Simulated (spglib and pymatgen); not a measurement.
Space group P-6m2 (No. 187); a = b = 4.872 Å, c = 3.919 Å, α = β = 90.00°, γ = 120.00°

| atom | site | symmetry | x | y | z |
|---|---|---|---|---|---|
| Tb | 1a | -6m2 | 0.0000 | 0.0000 | 0.0000 |
| Cu | 1c | -6m2 | 0.3333 | 0.6667 | 0.0000 |
| Ni | 1e | -6m2 | 0.6667 | 0.3333 | 0.0000 |
| Ni | 3k | mm2 | 0.5005 | 0.0009 | 0.5000 |

All Ni atoms are moved by 0.15 Å along [111], the rest is kept.

Question: What space group results, and how do the sites split?

Answer: Triclinic, point group 1 (order 1, from 12), Pearson symbol aP6. (No energy is implied.) Sites in one of the equivalent settings:

Space group P1 (No. 1); a = 3.9188 Å, b = 4.8721 Å, c = 4.8721 Å, α = 120.00°, β = 90.00°, γ = 90.00°

```csv
atom,site,symmetry,x,y,z
Tb,1a,1,0.0000,0.0000,0.0000
Cu,1a,1,0.0000,0.3333,0.6667
Ni,1a,1,0.0240,0.6907,0.3573
Ni,1a,1,0.5240,0.0231,0.5235
Ni,1a,1,0.5240,0.5245,0.0249
Ni,1a,1,0.5240,0.5245,0.5235
```

Structure: Materials Project mp-1217589, relaxed with DFT. Worked out with spglib and pymatgen to 0.01 Å.
